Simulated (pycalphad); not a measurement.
**Mg-Zn-Cu at 652 °C**

Source of the numbers: pycalphad with the COST 507 light-alloy database (1999); pressure 1 atm. These are 1990s assessments: newer ones move some temperatures and phases. Phase fractions are per mole of atoms.

Question: What is the equilibrium state of Mg-29.49Zn-20.17Cu (wt.%)?

Answer: LIQUID 1.000 (29.5 Zn, 20.2 Cu wt.%).

Question: What is the equilibrium state of Mg-16.2Zn-44Cu (wt.%)?

Answer: LIQUID 1.000 (16.2 Zn, 44.0 Cu wt.%).

Question: What is the equilibrium state of Mg-33.6Zn-0.4112Cu (wt.%)?

Answer: LIQUID 1.000 (33.6 Zn, 0.41 Cu wt.%).

Question: What is the equilibrium state of Mg-40.3Zn-11.44Cu (wt.%)?

Answer: LIQUID 1.000 (40.3 Zn, 11.4 Cu wt.%).
